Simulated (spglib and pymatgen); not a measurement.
Data:

```cif
data_C3Lu2Mo2
_chemical_formula_sum 'Lu2 Mo2 C3'
_space_group_name_H-M_alt 'P 1'
_space_group_IT_number 1
_cell_length_a 5.84277
_cell_length_b 5.84277
_cell_length_c 5.57853
_cell_angle_alpha 108.409
_cell_angle_beta 108.409
_cell_angle_gamma 33.100
loop_
_space_group_symop_operation_xyz
  'x, y, z'
loop_
_atom_site_label
_atom_site_type_symbol
_atom_site_fract_x
_atom_site_fract_y
_atom_site_fract_z
_atom_site_occupancy
Lu1 Lu 0.61596 0.61596 0.31730 1
Lu2 Lu 0.38404 0.38404 0.68270 1
Mo1 Mo 0.85222 0.85222 0.13279 1
Mo2 Mo 0.14778 0.14778 0.86721 1
C1 C 0.27008 0.27008 0.24816 1
C2 C 0.72992 0.72992 0.75184 1
C3 C 0.00000 0.00000 0.00000 1
```

What is the symmetry of this crystal? Give space group, standard cell and sites.

Monoclinic, point group 2/m, Pearson symbol mS14; the primitive cell holds 7 atoms. Sites, in one of the equivalent choices of origin:

Space group C2/m (No. 12); a = 11.2014 Å, b = 3.3286 Å, c = 5.5785 Å, α = γ = 90.00°, β = 109.23°

```json
[
 {"atom": "Lu", "site": "4i", "symmetry": "m", "x": "0.1160", "y": "0.5000", "z": "0.3173"},
 {"atom": "Mo", "site": "4i", "symmetry": "m", "x": "0.3522", "y": "0.5000", "z": "0.1328"},
 {"atom": "C", "site": "4i", "symmetry": "m", "x": "0.2701", "y": "0.0000", "z": "0.2482"},
 {"atom": "C", "site": "2a", "symmetry": "2/m", "x": "0.0000", "y": "0.0000", "z": "0.0000"}
]
```

The structure is the DFT-relaxed one (GGA, GGA+U or r2SCAN) of Materials Project entry mp-973756. Worked out with spglib and pymatgen to 0.01 Å.
